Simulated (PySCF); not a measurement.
Ligand exchange on a metal centre used in film growth or etching (Sc N(CH3)2-Br). Gas-phase values, no solvent. One relaxed conformer stands for each flexible species; it need not be the lowest.

The charge on the central atom (meta-Löwdin) from two functionals at the same geometries (PBE-D3(BJ)/def2-SVP), both in PySCF: PBE-D3(BJ)/def2-TZVP and TPSSh-D3(BJ)/def2-TZVP. 

```csv
species,PBE-D3(BJ)/def2-TZVP (e),TPSSh-D3(BJ)/def2-TZVP (e)
1 of 3 N(CH3)2 replaced by Br ([Sc(N(CH3)2)2(Br)]),1.05,1.14
2 of 3 N(CH3)2 replaced by Br ([Sc(N(CH3)2)(Br)2]),1.09,1.18
3 of 3 N(CH3)2 replaced by Br,1.12,1.21
```

Over these rows, drawn at random from the members with no instability flagged (it was tested for open shells, ions and some series alone), PBE minus TPSSh-D3(BJ): mean -0.09 e, from -0.09 e to -0.09 e.
